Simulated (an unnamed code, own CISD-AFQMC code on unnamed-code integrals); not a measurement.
HAlCl, SMILES `[AlH-][Cl]` (lower singlet) (charge -1, multiplicity 1). This singlet lies 1.12 eV below the relaxed triplet at the level frozen-core CCSD(T)/aug-cc-pVTZ // PBE0-D3(BJ)/def2-TZVPD (unnamed code).

Z-matrix (Å, degrees):
```
Al
H 1 1.6960
Cl 1 2.3021 2 94.71
```
Charge -1, spin multiplicity 1.

Frozen-core correlation energies in aug-cc-pVDZ at a geometry from PBE0-D3(BJ)/def2-TZVPD, on an HF energy of -702.06582 Ha (<S^2> = 0.00, restricted and unstable towards unrestricted orbitals). Wave-function levels are from the unnamed code, the walk from an own CISD-AFQMC code on the unnamed code integrals (time step 0.005/Ha, trial state from CCSD amplitudes, largest double 0.10).

```tsv
level	correlation energy (mHa)
MP2	-220.7
CCSD	-250.8
CCSD(T)	-257.8
CCSDT(Q)	-259.2
```

### Question
What correlation energy does phaseless AFQMC give, and where does it lie among these levels?

### Answer
-258.8 ± 0.2 mHa (one standard error). AFQMC minus each level: MP2 -38.2 mHa, CCSD -8.0 mHa, CCSD(T) -1.0 mHa, CCSDT(Q) +0.4 mHa.
